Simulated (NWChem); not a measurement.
System: CH₄ClFOSi; SMILES CO[SiH](F)Cl

The following NWChem deck was run.

```
start job
memory heap 200 mb stack 900 mb global 1100 mb
geometry units angstroms noautosym nocenter noautoz
  Si     0.290185    -0.082300     0.379816
  F      1.783642     0.082501    -0.253478
  Cl    -0.426255    -1.943467    -0.097451
  O     -0.742506     1.011443    -0.304182
  C     -0.618774     2.419933    -0.159581
  H      0.416539     0.085027     1.855426
  H      0.263998     2.810071    -0.711664
  H     -0.529353     2.726421     0.907610
  H     -1.529604     2.892446    -0.577715
end
basis spherical
  Si library 6-31g*
  F library 6-31g*
  Cl library 6-31g*
  O library 6-31g*
  C library 6-31g*
  H library 6-31g*
end
dft
  xc m05-2x
  iterations 150
end
cosmo
  do_cosmo_smd true
  solvent propnol2
end
task dft energy
```

Coordinates come from a PBE-D3(BJ)/def2-SVP optimisation. Solvent: 2-propanol.

Level: M05-2X/6-31G* with SMD (1 M gas to 1 M solution), gas-phase geometry. Reactions with the solvent are ignored.

Problem. Predict the main results of this run. (M05-2X/6-31G* (spherical d), SMD on the gas-phase geometry.) Quantities: solvation free energy (kcal/mol); cavity-dispersion-structure term (kcal/mol); dipole in solution (D).

Solution. 
| Property | Result |
|---|---|
| solvation free energy (kcal/mol) | -4.6 |
| cavity-dispersion-structure term (kcal/mol) | -0.2 |
| dipole in solution (D) | 3.58 |
